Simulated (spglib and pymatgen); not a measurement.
**AgI in I-4m2**

```cif
data_Ag2I2
_chemical_formula_sum 'Ag2 I2'
_space_group_name_H-M_alt 'I-4m2'
_space_group_IT_number 119
_space_group_name_Hall 'I -4 -2'
_cell_length_a 4.78916
_cell_length_b 4.78916
_cell_length_c 6.38955
_cell_angle_alpha 90.000
_cell_angle_beta 90.000
_cell_angle_gamma 90.000
loop_
_atom_site_label
_atom_site_type_symbol
_atom_site_symmetry_multiplicity
_atom_site_Wyckoff_symbol
_atom_site_fract_x
_atom_site_fract_y
_atom_site_fract_z
_atom_site_occupancy
Ag1 Ag 2 d 0.50000 0.00000 0.25000 1
I1 I 2 a 0.00000 0.00000 0.00000 1
```

Question: How many optical modes are there at Γ, of which symmetry, and which show in IR and Raman spectra?

Answer: Point group -42m, 2 atoms in the primitive cell, 6 modes. Γ = 2B2 + 2E. Acoustic: B2 + E. IR active: B2 + E. Raman active: B2 + E. Silent: none. (Labels as in phonopy's character tables, standard setting.)

The structure is the DFT-relaxed one (GGA, GGA+U or r2SCAN) of Materials Project entry mp-684580. Analysis: spglib and pymatgen, 0.01 Å.
